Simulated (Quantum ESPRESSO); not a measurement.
# Worked example: self-consistent single point of Mg14NbSn (P1, 16 atoms in the cell) in Quantum ESPRESSO

Method of the run: PBEsol, SSSP 1.1.2 efficiency (PBE) pseudopotentials (plane waves; Quantum ESPRESSO 7.5).

Input:

```fortran
&CONTROL
    calculation = 'scf'
    prefix = 'Mg14NbSn'
    outdir = './tmp'
    pseudo_dir = './'
    verbosity = 'high'
    tprnfor = .true.
    tstress = .true.
/
&SYSTEM
    ibrav = 0
    nat = 16
    ntyp = 3
    ecutwfc = 50
    ecutrho = 400
    occupations = 'smearing'
    smearing = 'marzari-vanderbilt'
    degauss = 0.0073499
    input_dft = 'pbesol'
/
&ELECTRONS
    conv_thr = 1.0d-10
/
ATOMIC_SPECIES
Mg    24.3050  Mg.pbe-n-kjpaw_psl.0.3.0.UPF
Nb    92.9064  Nb.pbe-spn-kjpaw_psl.0.3.0.UPF
Sn   118.7100  Sn_pbe_v1.uspp.F.UPF
ATOMIC_POSITIONS {crystal}
Mg    1.00149800    0.50218600    0.00015700
Mg    0.51459100    0.00434100   -0.00106400
Mg    0.49455500    0.49278500   -0.00206000
Mg    0.00602800    0.50436200    0.50084500
Mg    0.50114500    0.99667500    0.49710800
Mg    0.48017100    0.48912800    0.50665800
Mg    0.15519800    0.82193400    0.25541200
Mg    0.67170500    0.84149500    0.74252100
Mg    0.15580300    0.31735100    0.25989700
Mg    0.16713400    0.83752700    0.74295900
Mg    0.66919100    0.82978400    0.25291200
Mg    0.16237700    0.32618100    0.74643000
Mg    0.68139500    0.35084100    0.25502200
Mg    0.66814800    0.32814000    0.74659600
Nb    0.00310900    0.01344000    0.49928700
Sn    0.00128600    0.01049600   -0.00268200
K_POINTS {automatic}
4 4 2  0 0 0
CELL_PARAMETERS {angstrom}
   6.31883000     0.00000000     0.00000000
  -3.15941500     5.47226700     0.00000000
   0.00000000     0.00000000    10.27710000
```

The program printed (abridged):

```
     file Mg.pbe-n-kjpaw_psl.0.3.0.UPF: wavefunction(s)  3S renormalized
     file Nb.pbe-spn-kjpaw_psl.0.3.0.UPF: wavefunction(s)  4S 4P renormalized
     G-vector sticks info
     --------------------
     sticks:   dense  smooth     PW     G-vecs:    dense   smooth      PW
     Sum        3919    1957    547               323829   114495   16491

     bravais-lattice index     =            0
     lattice parameter (alat)  =      11.9409  a.u.
     unit-cell volume          =    2398.1212 (a.u.)^3
     number of atoms/cell      =           16
     number of atomic types    =            3
     number of electrons       =        55.00
     number of Kohn-Sham states=           34
     kinetic-energy cutoff     =      50.0000  Ry
     charge density cutoff     =     400.0000  Ry
     scf convergence threshold =      1.0E-10
     mixing beta               =       0.7000
     number of iterations used =            8  plain     mixing
     Exchange-correlation= PBESOL
                           (   1   4  10   8   0   0   0)

     crystal axes: (cart. coord. in units of alat)
               a(1) = (   1.000000   0.000000   0.000000 )
               a(2) = (  -0.500000   0.866025   0.000000 )
               a(3) = (   0.000000   0.000000   1.626425 )

     reciprocal axes: (cart. coord. in units 2 pi/alat)
               b(1) = (  1.000000  0.577350 -0.000000 )
               b(2) = (  0.000000  1.154701  0.000000 )
               b(3) = (  0.000000 -0.000000  0.614846 )

     ./Mg.pbe-n-kjpaw_psl.0.3.0.UPF
     Pseudo is Projector augmented-wave + core cor, Zval =  2.0
     Shape of augmentation charge: PSQ
     Using radial grid of 1129 points,  4 beta functions with:
     Q(r) pseudized with 0 coefficients

     ./Nb.pbe-spn-kjpaw_psl.0.3.0.UPF
     Pseudo is Projector augmented-wave + core cor, Zval = 13.0
     Shape of augmentation charge: PSQ
     Using radial grid of 1227 points,  6 beta functions with:
   [... lines left out ...]
         9        Mg     tau(   9) = (  0.1558030  0.3173510  0.2598970  )
        10        Mg     tau(  10) = (  0.1671340  0.8375270  0.7429590  )
        11        Mg     tau(  11) = (  0.6691910  0.8297840  0.2529120  )
        12        Mg     tau(  12) = (  0.1623770  0.3261810  0.7464300  )
        13        Mg     tau(  13) = (  0.6813950  0.3508410  0.2550220  )
        14        Mg     tau(  14) = (  0.6681480  0.3281400  0.7465960  )
        15        Nb     tau(  15) = (  0.0031090  0.0134400  0.4992870  )
        16        Sn     tau(  16) = (  0.0012860  0.0104960 -0.0026820  )

     number of k points=    20  Marzari-Vanderbilt smearing, width (Ry)=  0.0073
                       cart. coord. in units 2pi/alat
        k(    1) = (   0.0000000   0.0000000   0.0000000), wk =   0.0625000
        k(    2) = (   0.0000000   0.0000000  -0.3074228), wk =   0.0625000
        k(    3) = (   0.0000000   0.2886752   0.0000000), wk =   0.1250000
   [... 17 lines left out ...]

     Dense  grid:   323829 G-vectors     FFT dimensions: (  80,  80, 125)

     Smooth grid:   114495 G-vectors     FFT dimensions: (  54,  54,  90)

     Initial potential from superposition of free atoms

     starting charge      53.9849, renormalised to      55.0000
     Self-consistent Calculation

     iteration #  1     ecut=    50.00 Ry     beta= 0.70
     Davidson diagonalization with overlap

---- Real-time Memory Report at c_bands before calling an iterative solver
          1065 MiB given to the printing process from OS
           326 MiB allocation reported by mallinfo(arena+hblkhd)
------------------
     ethr =  1.00E-02,  avg # of iterations =  3.3

     total energy              =    -943.90230275 Ry
     estimated scf accuracy    <       9.67291158 Ry

     iteration #  2     ecut=    50.00 Ry     beta= 0.70
     Davidson diagonalization with overlap

---- Real-time Memory Report at c_bands before calling an iterative solver
          1283 MiB given to the printing process from OS
           371 MiB allocation reported by mallinfo(arena+hblkhd)
------------------
     ethr =  1.00E-02,  avg # of iterations =  6.9

     total energy              =    -942.95450533 Ry
     estimated scf accuracy    <     157.19489830 Ry

     iteration #  3     ecut=    50.00 Ry     beta= 0.70
   [... lines left out ...]
------------------
     ethr =  1.00E-02,  avg # of iterations =  6.5

     total energy              =    -951.06993455 Ry
     estimated scf accuracy    <       9.20295520 Ry

   [... 15 blocks of this kind left out ...]

     iteration # 19     ecut=    50.00 Ry     beta= 0.70
     Davidson diagonalization with overlap

---- Real-time Memory Report at c_bands before calling an iterative solver
          1322 MiB given to the printing process from OS
           400 MiB allocation reported by mallinfo(arena+hblkhd)
------------------
     ethr =  3.04E-13,  avg # of iterations =  3.8

     total energy              =    -951.42229622 Ry
     estimated scf accuracy    <          1.0E-10 Ry

     iteration # 20     ecut=    50.00 Ry     beta= 0.70
     Davidson diagonalization with overlap

---- Real-time Memory Report at c_bands before calling an iterative solver
          1322 MiB given to the printing process from OS
           400 MiB allocation reported by mallinfo(arena+hblkhd)
------------------
     ethr =  1.88E-13,  avg # of iterations =  2.6
     End of self-consistent calculation

          k = 0.0000 0.0000 0.0000 ( 14377 PWs)   bands (ev):

   -49.7178 -25.8033 -25.7904 -25.7849 -16.2247 -16.2245 -16.1963 -16.1942
   -16.1938  -3.4681  -1.1700  -0.7351   1.1623   2.0209   2.0404   2.6069
     2.6542   2.7832   2.8170   2.9408   3.6064   3.6595   3.8236   3.8945
     3.9224   3.9505   3.9603   4.0674   4.1812   4.2594   4.5556   4.6487
     5.9875   6.0442

     occupation numbers
     1.0000   1.0000   1.0000   1.0000   1.0000   1.0000   1.0000   1.0000
     1.0000   1.0000   1.0000   1.0000   1.0000   1.0000   1.0000   1.0000
     1.0000   1.0000   1.0000   1.0000   1.0000   1.0000   1.0000   1.0000
     1.0000   1.0000   1.0000   1.0000   1.0000   1.0000   1.0000   1.0001
     0.0000   0.0000

          k = 0.0000 0.0000-0.3074 ( 14372 PWs)   bands (ev):

   -49.7179 -25.8033 -25.7904 -25.7849 -16.2247 -16.2245 -16.1963 -16.1941
   -16.1938  -3.4461  -1.5646   0.0908   0.8745   1.8549   2.0245   2.0428
     2.8022   2.8327   3.0731   3.1009   3.1420   3.1848   3.2817   3.6207
     3.6959   4.1176   4.1684   4.6094   5.0653   5.1230   5.1709   5.8746
     5.9044   5.9394

     occupation numbers
     1.0000   1.0000   1.0000   1.0000   1.0000   1.0000   1.0000   1.0000
     1.0000   1.0000   1.0000   1.0000   1.0000   1.0000   1.0000   1.0000
     1.0000   1.0000   1.0000   1.0000   1.0000   1.0000   1.0000   1.0000
     1.0000   1.0000   1.0000   1.0000   0.0934   0.0131   0.0016   0.0000
     0.0000   0.0000

   [... 18 blocks of this kind left out ...]

     the Fermi energy is     5.0013 ev

!    total energy              =    -951.42229622 Ry
     estimated scf accuracy    <          4.3E-11 Ry
     smearing contrib. (-TS)   =       0.00016283 Ry
     internal energy E=F+TS    =    -951.42245904 Ry

     The total energy is F=E-TS. E is the sum of the following terms:
     one-electron contribution =    -176.46625345 Ry
     hartree contribution      =     109.16834216 Ry
     xc contribution           =     -97.99501221 Ry
     ewald contribution        =    -155.30018678 Ry
     one-center paw contrib.   =    -630.82934876 Ry
   [... lines left out ...]
     atom    4 type  1   force =    -0.00700443    0.00121995    0.00286525
     atom    5 type  1   force =    -0.00323907    0.00362357   -0.00096109
     atom    6 type  1   force =     0.01229974    0.00974807   -0.00790293
     atom    7 type  1   force =    -0.00030327    0.01800825    0.00303099
     atom    8 type  1   force =     0.00987824   -0.00283635   -0.00422701
     atom    9 type  1   force =     0.00493140   -0.00167639   -0.00272337
     atom   10 type  1   force =    -0.00829717    0.00308411   -0.00368985
     atom   11 type  1   force =     0.00220701    0.00556690    0.00801817
     atom   12 type  1   force =    -0.00033482   -0.00362074   -0.00397908
     atom   13 type  1   force =    -0.00766026   -0.01534328    0.00424565
     atom   14 type  1   force =    -0.00248550    0.00494260   -0.00529577
     atom   15 type  2   force =     0.00055247   -0.02047245    0.00276999
     atom   16 type  3   force =     0.00617014   -0.00895804    0.00343164

     Total force =     0.046734     Total SCF correction =     0.000004

          total   stress  (Ry/bohr**3)                   (kbar)     P=      -12.38
  -0.00007650   0.00001247   0.00000059          -11.25        1.83        0.09
   0.00001247  -0.00006750  -0.00000861            1.83       -9.93       -1.27
   0.00000059  -0.00000861  -0.00010843            0.09       -1.27      -15.95

   JOB DONE.
```

The run converged in 20 iterations.

The starting cell comes from a database of computed structures (which also holds hypothetical and non-ambient phases and stackings), without a prior relaxation at this level. Its atoms were displaced at random from the sites of space group no. 187. Spin polarisation is off.

Cost on one core of a shared machine: roughly 10 min.
